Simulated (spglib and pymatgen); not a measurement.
A powder of Ho7In(CoGe3)4 is tetragonal.

Simulated powder pattern, Ag Kα, λ = 0.560885 Å (kinematic, ideal powder, no thermal factors, no anomalous dispersion; the 18 strongest lines at most, above 1 %, up to 2θ = 30°):

```json
[
 {"2θ (°)": "11.68", "I/Imax (%)": "7.9"},
 {"2θ (°)": "12.08", "I/Imax (%)": "20"},
 {"2θ (°)": "12.48", "I/Imax (%)": "100"},
 {"2θ (°)": "13.59", "I/Imax (%)": "31"},
 {"2θ (°)": "13.88", "I/Imax (%)": "26"},
 {"2θ (°)": "15.44", "I/Imax (%)": "27"},
 {"2θ (°)": "15.53", "I/Imax (%)": "12"},
 {"2θ (°)": "16.73", "I/Imax (%)": "13"},
 {"2θ (°)": "18.66", "I/Imax (%)": "6.7"},
 {"2θ (°)": "19.72", "I/Imax (%)": "16"},
 {"2θ (°)": "20.81", "I/Imax (%)": "17"},
 {"2θ (°)": "21.96", "I/Imax (%)": "8.5"},
 {"2θ (°)": "22.29", "I/Imax (%)": "7.5"},
 {"2θ (°)": "22.84", "I/Imax (%)": "11"},
 {"2θ (°)": "23.37", "I/Imax (%)": "13"},
 {"2θ (°)": "24.30", "I/Imax (%)": "6.2"},
 {"2θ (°)": "25.28", "I/Imax (%)": "14"},
 {"2θ (°)": "25.59", "I/Imax (%)": "8.3"}
]
```

Question: Index the lines and give the lattice centring and cell parameters.

Answer: Centring P, a = b = 10.381 Å, c = 4.177 Å, α = β = γ = 90.00°. Lines: 11.68° (221), 12.08° (301), 12.48° (311)+(131), 13.59° (321)+(231), 13.88° (240)+(420), 15.44° (002), 15.53° (500)+(430), 16.73° (250)+(520), 18.66° (600), 19.72° (351)+(531), 20.81° (242)+(422), 21.96° (502)+(432), 22.29° (631)+(361), 22.84° (252)+(522), 23.37° (711)+(171), 24.30° (602), 25.28° (313)+(133), 25.59° (561)+(651). The structure behind the pattern has space group P4/m (No. 83); the lines alone need not fix it.

Structure: Materials Project mp-570940, relaxed with DFT. Worked out with spglib and pymatgen to 0.01 Å.
